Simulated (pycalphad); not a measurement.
**Effect of Al content in Mg-Al-Cu**

Source of the numbers: pycalphad with the COST 507 light-alloy database (1999); pressure 1 atm. The data set is of 1999 and partly superseded. Phase fractions are per mole of atoms.

Question: One of these alloys has its liquidus at 486 °C, its solidus at 425 °C, and holds ALMG_GAMMA 0.51, hcp 0.43, TAU 0.06 at 177 °C. Which?
A) Mg-24.99Al-0.55Cu (at.%)
B) Mg-8.33Al-0.55Cu (at.%)
C) Mg-6.25Al-0.55Cu (at.%)

Answer: A, Mg-24.99Al-0.55Cu (at.%). The others: Mg-6.25Al-0.55Cu (at.%), liquidus 611, solidus 475; Mg-8.33Al-0.55Cu (at.%), liquidus 599, solidus 457

Database names, with the compositions (at.%) that they take in these runs: TAU: Al 48-50 Mg 40-43 Cu 9-11; ALMG_GAMMA: Mg 59 Al 40.
